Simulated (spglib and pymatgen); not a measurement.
# NdSm$_{3}$ in Pm-3m

Space group Pm-3m (No. 221); a = 5.1516 Å, b = 5.1516 Å, c = 5.1516 Å, α = 90.00°, β = 90.00°, γ = 90.00°

| atom | site | symmetry | x | y | z |
|---|---|---|---|---|---|
| Nd | 1a | m-3m | 0.0000 | 0.0000 | 0.0000 |
| Sm | 3c | 4/mm.m | 0.0000 | 0.5000 | 0.5000 |

In a 2×2×2 supercell of the conventional cell, repeated periodically, the Sm atom at (0.0000, 0.5000, 0.5000) of the first cell is removed; no atom relaxes.

Problem. Which space group has the crystal after this change?

Solution. Tetragonal, point group 4/mmm (order 16, from 48), Pearson symbol tP31. (No energy is implied.) Sites in one of the equivalent settings:

Space group P4/mmm (No. 123); a = b = c = 10.3031 Å, α = β = γ = 90.00°

| atom | site | symmetry | x | y | z |
|---|---|---|---|---|---|
| Nd | 4j | m.2m | 0.2500 | 0.2500 | 0.0000 |
| Nd | 4k | m.2m | 0.2500 | 0.2500 | 0.5000 |
| Sm | 2f | mmm. | 0.0000 | 0.5000 | 0.0000 |
| Sm | 1c | 4/mmm | 0.5000 | 0.5000 | 0.0000 |
| Sm | 1b | 4/mmm | 0.0000 | 0.0000 | 0.5000 |
| Sm | 2e | mmm. | 0.0000 | 0.5000 | 0.5000 |
| Sm | 1d | 4/mmm | 0.5000 | 0.5000 | 0.5000 |
| Sm | 8s | .m. | 0.0000 | 0.2500 | 0.2500 |
| Sm | 8t | .m. | 0.2500 | 0.5000 | 0.2500 |

Coordinates from mp-1186323 of the Materials Project (computed, not measured). Worked out with spglib and pymatgen to 0.01 Å.
